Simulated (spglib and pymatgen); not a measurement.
```cif
data_S27Tl54
_chemical_formula_sum 'Tl54 S27'
_space_group_name_H-M_alt 'R3 :H'
_space_group_IT_number 146
_space_group_name_Hall 'R 3'
_cell_length_a 12.61540
_cell_length_b 12.61540
_cell_length_c 19.10933
_cell_angle_alpha 90.000
_cell_angle_beta 90.000
_cell_angle_gamma 120.000
loop_
_atom_site_label
_atom_site_type_symbol
_atom_site_symmetry_multiplicity
_atom_site_Wyckoff_symbol
_atom_site_fract_x
_atom_site_fract_y
_atom_site_fract_z
_atom_site_occupancy
Tl1 Tl 9 b 0.09355 0.21248 0.64004 1
Tl2 Tl 9 b 0.46282 0.21621 0.30175 1
Tl3 Tl 9 b 0.56259 0.09352 0.12973 1
Tl4 Tl 9 b 0.09076 0.21143 0.30641 1
Tl5 Tl 9 b 0.23282 0.43331 0.13295 1
Tl6 Tl 9 b 0.23272 0.13149 0.13273 1
S1 S 3 a 0.00000 0.00000 0.54094 1
S2 S 3 a 0.00000 0.00000 0.20775 1
S3 S 9 b 0.33486 0.33492 0.57631 1
S4 S 9 b 0.00071 0.33441 0.20896 1
S5 S 3 a 0.00000 0.00000 0.86263 1
```

Task: Compute the powder pattern for neutron radiation (λ = 1.5401 Å).

Result: Simulated powder pattern, neutron, λ = 1.5401 Å (kinematic, ideal powder, no thermal factors, coherent scattering alone; the 30 strongest lines at most, above 1 %, up to 2θ = 90°):

```
2θ (°)  I/Imax (%)                       hkl
------  ----------  ------------------------
24.41          9.2                (3 0 -3 0)
27.98           17                    (0006)
28.19          100     (0 3 -3 3)+(3 0 -3 3)
31.62          7.8    (2 2 -4 3)+(4 -2 -2 3)
37.47           31     (3 0 -3 6)+(0 3 -3 6)
37.69          7.1     (4 1 -5 0)+(1 4 -5 0)
42.97           35                (3 3 -6 0)
47.59          9.5    (4 1 -5 6)+(5 -1 -4 6)
49.65           33     (3 0 -3 9)+(0 3 -3 9)
52.06           25    (6 -3 -3 6)+(3 3 -6 6)
52.19           25     (6 0 -6 3)+(0 6 -6 3)
57.84          6.6                (0 0 0 12)
58.31           12     (0 6 -6 6)+(6 0 -6 6)
60.29          6.1    (2 5 -7 6)+(7 -5 -2 6)
63.71          7.1   (3 0 -3 12)+(0 3 -3 12)
66.14           11    (8 -7 -1 3)+(7 1 -8 3)
67.71           16     (0 6 -6 9)+(6 0 -6 9)
69.55          7.8    (7 -2 -5 9)+(5 2 -7 9)
69.83           25    (3 6 -9 3)+(9 -6 -3 3)
74.69           22  (6 -3 -3 12)+(3 3 -6 12)
74.93          6.9    (8 -4 -4 9)+(4 4 -8 9)
75.10           13    (6 3 -9 6)+(9 -3 -6 6)
76.96          6.9  (5 5 -10 3)+(10 -5 -5 3)
78.74          8.6                (9 0 -9 0)
79.64           16   (0 3 -3 15)+(3 0 -3 15)
80.48          6.6   (2 8 -10 0)+(8 2 -10 0)
83.63           18    (9 -3 -6 9)+(6 3 -9 9)
85.51          6.4     (9 0 -9 6)+(0 9 -9 6)
85.64          6.2   (7 4 -11 0)+(4 7 -11 0)
87.22           12  (10 -2 -8 6)+(8 2 -10 6)
```

Coordinates from mp-556516 of the Materials Project (computed, not measured). Worked out with spglib and pymatgen to 0.01 Å.
